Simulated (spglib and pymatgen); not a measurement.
## YFe$_{3}$ in R-3m

Space group R-3m, hexagonal axes (No. 166); a = b = 5.147 Å, c = 24.315 Å, α = β = 90.00°, γ = 120.00°

```json
[
 {"atom": "Y", "site": "6c", "symmetry": "3m", "x": "0.0000", "y": "0.0000", "z": "0.1420"},
 {"atom": "Y", "site": "3a", "symmetry": "-3m", "x": "0.0000", "y": "0.0000", "z": "0.0000"},
 {"atom": "Fe", "site": "18h", "symmetry": ".m", "x": "0.0014", "y": "0.5007", "z": "0.0809"},
 {"atom": "Fe", "site": "6c", "symmetry": "3m", "x": "0.0000", "y": "0.0000", "z": "0.3326"},
 {"atom": "Fe", "site": "3b", "symmetry": "-3m", "x": "0.0000", "y": "0.0000", "z": "0.5000"}
]
```

Problem. List all atoms of the conventional cell.

Solution. 36 atoms, in fractional coordinates:

```csv
atom,x,y,z
Y,0.0000,0.0000,0.1420
Y,0.0000,0.0000,0.8580
Y,0.3333,0.6667,0.5247
Y,0.3333,0.6667,0.8087
Y,0.6667,0.3333,0.1913
Y,0.6667,0.3333,0.4753
Y,0.0000,0.0000,0.0000
Y,0.3333,0.6667,0.6667
Y,0.6667,0.3333,0.3333
Fe,0.0014,0.5007,0.0809
Fe,0.1660,0.3319,0.4142
Fe,0.1660,0.8340,0.4142
Fe,0.1674,0.3347,0.2524
Fe,0.1674,0.8326,0.2524
Fe,0.3319,0.1660,0.5858
Fe,0.3347,0.1674,0.7476
Fe,0.4993,0.5007,0.0809
Fe,0.4993,0.9986,0.0809
Fe,0.5007,0.0014,0.9191
Fe,0.5007,0.4993,0.9191
Fe,0.6653,0.8326,0.2524
Fe,0.6681,0.8340,0.4142
Fe,0.8326,0.1674,0.7476
Fe,0.8326,0.6653,0.7476
Fe,0.8340,0.1660,0.5858
Fe,0.8340,0.6681,0.5858
Fe,0.9986,0.4993,0.9191
Fe,0.0000,0.0000,0.3326
Fe,0.0000,0.0000,0.6674
Fe,0.3333,0.6667,0.3341
Fe,0.3333,0.6667,0.9993
Fe,0.6667,0.3333,0.0007
Fe,0.6667,0.3333,0.6659
Fe,0.0000,0.0000,0.5000
Fe,0.3333,0.6667,0.1667
Fe,0.6667,0.3333,0.8333
```

The structure is the DFT-relaxed one (GGA, GGA+U or r2SCAN) of Materials Project entry mp-1102392. By spglib and pymatgen, symprec 0.01 Å.
